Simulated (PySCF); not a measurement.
Gas-phase reaction: 2 GaCl2 + 2 GaH2Cl ⇌ 4 GaH + 3 Cl2

Energies from PySCF, thermal terms from the rigid-rotor harmonic-oscillator model, ideal gas at 1 bar. † marks an energy on the PBE0/def2-TZVP geometry and frequencies; other levels use their own. CCSD(T) freezes the core. 6-31G* has spherical d functions here. Open shells (unrestricted): GaCl2 (multiplicity 2); the rest are closed-shell singlets. Ga: all electrons, no relativistic terms. GaCl2, GaH2Cl, GaH: computed as isolated molecules; such fragments, hydroxides, amides, oligomers or adducts are transient or little studied in the gas. CCSD(T) isn't extrapolated to the basis-set limit.

| level | ΔH°(298 K), kJ |
|---|---|
| BLYP/def2-TZVP† | 1162 |
| CCSD(T)/def2-TZVPP† | (withheld) |
| HF/6-31G* | 1442 |
| M06-2X/def2-TZVP† | (withheld) |
| PBE0/def2-TZVP | 1330 |
| ωB97X-V/def2-TZVP† | (withheld) |

Q: What belongs in the gaps?

A: 
- CCSD(T)/def2-TZVPP†, ΔH°(298 K), kJ: 1344
- M06-2X/def2-TZVP†, ΔH°(298 K), kJ: 1369
- ωB97X-V/def2-TZVP†, ΔH°(298 K), kJ: 1344
